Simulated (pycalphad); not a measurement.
All values are pycalphad results on the COST 507 light-alloy database (1999) (1 atm), not direct measurements. The data set is of 1999 and partly superseded. Amounts are mole fractions of atoms. Kinetics are ignored, which matters at the lower temperatures.

**Question.** Give the equilibrium state of Zr-0.07V (at.%) at 252 °C.

**Answer.** hcp, fraction 1.000, with 0.06 V at.%; V2ZR, fraction 0.000, with 66.7 V at.%.

Database names, with the compositions (at.%) that they take in these runs: V2ZR: V 67 Zr 33.
